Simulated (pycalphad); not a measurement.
# Effect of Cu content in Mg-Cu-Zn

Source of the numbers: pycalphad with the COST 507 light-alloy database (1999); pressure 1 atm. The data set is of 1999 and partly superseded. Phase fractions are per mole of atoms.

```csv
alloy,liquidus (°C),first solid,solidus (°C),phases at 302 °C
Mg-0.15Cu-4.58Zn (at.%),612,HCP_A3,357,"HCP_A3 0.95, MGZN 0.05"
Mg-0.62Cu-4.58Zn (at.%),608,HCP_A3,387,"HCP_A3 0.95, LAVES_C36 0.05, MGZN 0.01"
Mg-0.93Cu-4.58Zn (at.%),605,HCP_A3,405,"HCP_A3 0.94, LAVES_C36 0.06"
Mg-1.24Cu-4.58Zn (at.%),603,HCP_A3,407,"HCP_A3 0.93, LAVES_C36 0.06, LAVES_C15 0.01"
```

Database names, with the compositions (at.%) that they take in these runs: LAVES_C36: Zn 49-54 Mg 33 Cu 12-17; MGZN: Zn 46-50 Mg 48 Cu 2-6; LAVES_C15: Zn 42-45 Mg 33 Cu 22-24. HCP_A3 is hcp.
